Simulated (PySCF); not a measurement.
C4H5ClSi, SMILES C=CC#C[SiH2]Cl.

Coordinates come from a B3LYP-D3(BJ)/def2-SVP optimisation. This is a generated structure with no PubChem entry under its InChIKey; it may be hypothetical.

Calculation: PySCF with B3LYP-D3(BJ)/def2-SVP.

Frequencies are harmonic and unscaled.

A small imaginary wavenumber (i) marks a very flat motion, where grid noise or a shallow saddle decides the sign.

| mode | ν (cm⁻¹) | IR (km/mol) | Raman (Å⁴/amu) | depolarisation | moving atoms (share of kinetic energy) |
|---|---|---|---|---|---|
| 1 | 13i | 0.1 | 4.4 | 0.75 | C 43 %, H 39 %, Si 12 % |
| 2 | 59 | 0.7 | 4.6 | 0.70 | C 47 %, Cl 38 %, H 10 % |
| 3 | 129 | 3.8 | 4.9 | 0.75 | C 64 %, H 31 % |
| 4 | 190 | 3.9 | 6.0 | 0.68 | C 54 %, Cl 16 %, Si 15 %, H 14 % |
| 5 | 314 | 3.2 | 7.7 | 0.42 | C 80 %, Cl 10 %, H 8 % |
| 6 | 365 | 1.6 | 2.2 | 0.75 | C 66 %, H 34 % |
| 7 | 493 | 35.7 | 4.4 | 0.28 | C 47 %, Si 40 % |
| 8 | 546 | 77.5 | 4.9 | 0.25 | Si 44 %, Cl 35 %, C 15 % |
| 9 | 613 | 39.4 | 4.2 | 0.56 | H 56 %, C 26 %, Si 17 % |
| 10 | 613 | 26.6 | 5.2 | 0.44 | C 44 %, H 38 %, Si 16 % |
| 11 | 701 | 4.9 | 26.2 | 0.75 | H 54 %, C 46 % |
| 12 | 731 | 10.5 | 5.0 | 0.75 | H 83 %, C 17 % |
| 13 | 887 | 390.2 | 31.7 | 0.69 | H 89 %, Si 9 % |
| 14 | 958 | 39.2 | 4.9 | 0.71 | H 74 %, C 26 % |
| 15 | 958 | 143.5 | 31.6 | 0.59 | H 95 % |
| 16 | 983 | 44.4 | 0.7 | 0.64 | C 52 %, H 44 % |
| 17 | 1001 | 10.8 | 2.2 | 0.75 | H 89 %, C 11 % |
| 18 | 1128 | 48.6 | 7.1 | 0.48 | C 57 %, H 42 % |
| 19 | 1298 | 3.8 | 20.9 | 0.40 | H 75 %, C 25 % |
| 20 | 1424 | 4.5 | 52.5 | 0.38 | H 81 %, C 19 % |
| 21 | 1676 | 7.5 | 223.5 | 0.26 | C 86 %, H 14 % |
| 22 | 2251 | 160.3 | 609.2 | 0.09 | H 86 %, C 12 % |
| 23 | 2253 | 105.2 | 129.4 | 0.75 | H 95 % |
| 24 | 2265 | 60.1 | 542.7 | 0.44 | C 88 %, H 12 % |
| 25 | 3142 | 3.3 | 80.1 | 0.44 | H 93 % |
| 26 | 3153 | 2.1 | 192.4 | 0.13 | H 94 % |
| 27 | 3255 | 2.2 | 117.6 | 0.61 | H 89 %, C 11 % |
